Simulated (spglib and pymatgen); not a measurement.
Space group I4/m (No. 87); a = 9.8949 Å, b = 9.8949 Å, c = 3.5038 Å, α = 90.00°, β = 90.00°, γ = 90.00°

```csv
atom,site,symmetry,x,y,z
Ta,8h,m..,0.1312,0.1947,0.0000
Ta,2b,4/m..,0.0000,0.0000,0.5000
Ni,8h,m..,0.3893,0.0868,0.0000
P,8h,m..,0.2402,0.4450,0.0000
```

### Question
Compute the powder pattern for Fe Kα radiation (λ = 1.93735 Å).

### Answer
Simulated powder pattern, Fe Kα, λ = 1.93735 Å (kinematic, ideal powder, no thermal factors, no anomalous dispersion; the 30 strongest lines at most, above 1 %, up to 2θ = 90°):

```json
[
 {"2θ (°)": "15.92", "d (Å)": "6.997", "I/Imax (%)": "31", "hkl": "(110)"},
 {"2θ (°)": "22.58", "d (Å)": "4.947", "I/Imax (%)": "1.6", "hkl": "(200)"},
 {"2θ (°)": "32.15", "d (Å)": "3.498", "I/Imax (%)": "5.1", "hkl": "(220)"},
 {"2θ (°)": "34.11", "d (Å)": "3.303", "I/Imax (%)": "8.4", "hkl": "(101)"},
 {"2θ (°)": "36.07", "d (Å)": "3.129", "I/Imax (%)": "22", "hkl": "(310)+(130)"},
 {"2θ (°)": "41.30", "d (Å)": "2.747", "I/Imax (%)": "62", "hkl": "(211)+(121)"},
 {"2θ (°)": "46.11", "d (Å)": "2.474", "I/Imax (%)": "5.3", "hkl": "(400)"},
 {"2θ (°)": "47.57", "d (Å)": "2.402", "I/Imax (%)": "100", "hkl": "(301)"},
 {"2θ (°)": "49.08", "d (Å)": "2.332", "I/Imax (%)": "36", "hkl": "(330)"},
 {"2θ (°)": "51.93", "d (Å)": "2.213", "I/Imax (%)": "45", "hkl": "(240)+(420)"},
 {"2θ (°)": "53.28", "d (Å)": "2.161", "I/Imax (%)": "88", "hkl": "(231)+(321)"},
 {"2θ (°)": "58.58", "d (Å)": "1.980", "I/Imax (%)": "30", "hkl": "(411)+(141)"},
 {"2θ (°)": "59.89", "d (Å)": "1.941", "I/Imax (%)": "35", "hkl": "(510)+(150)"},
 {"2θ (°)": "67.14", "d (Å)": "1.752", "I/Imax (%)": "27", "hkl": "(002)"},
 {"2θ (°)": "67.25", "d (Å)": "1.749", "I/Imax (%)": "1.4", "hkl": "(440)"},
 {"2θ (°)": "69.50", "d (Å)": "1.699", "I/Imax (%)": "1.9", "hkl": "(112)"},
 {"2θ (°)": "69.62", "d (Å)": "1.697", "I/Imax (%)": "2.6", "hkl": "(350)+(530)"},
 {"2θ (°)": "73.07", "d (Å)": "1.627", "I/Imax (%)": "2.8", "hkl": "(251)+(521)"},
 {"2θ (°)": "76.40", "d (Å)": "1.566", "I/Imax (%)": "1.2", "hkl": "(222)"},
 {"2θ (°)": "76.51", "d (Å)": "1.565", "I/Imax (%)": "10", "hkl": "(620)+(260)"},
 {"2θ (°)": "78.65", "d (Å)": "1.529", "I/Imax (%)": "6.1", "hkl": "(312)+(132)"},
 {"2θ (°)": "82.07", "d (Å)": "1.475", "I/Imax (%)": "16", "hkl": "(611)+(161)"},
 {"2θ (°)": "85.30", "d (Å)": "1.430", "I/Imax (%)": "1.9", "hkl": "(402)"},
 {"2θ (°)": "86.49", "d (Å)": "1.414", "I/Imax (%)": "24", "hkl": "(541)+(451)"},
 {"2θ (°)": "87.51", "d (Å)": "1.401", "I/Imax (%)": "16", "hkl": "(332)"},
 {"2θ (°)": "87.61", "d (Å)": "1.399", "I/Imax (%)": "11", "hkl": "(710)+(550)"},
 {"2θ (°)": "89.70", "d (Å)": "1.373", "I/Imax (%)": "23", "hkl": "(242)+(422)"},
 {"2θ (°)": "89.81", "d (Å)": "1.372", "I/Imax (%)": "7.2", "hkl": "(460)+(640)"}
]
```

Coordinates from mp-1104139 of the Materials Project (computed, not measured). Analysis: spglib and pymatgen, 0.01 Å.
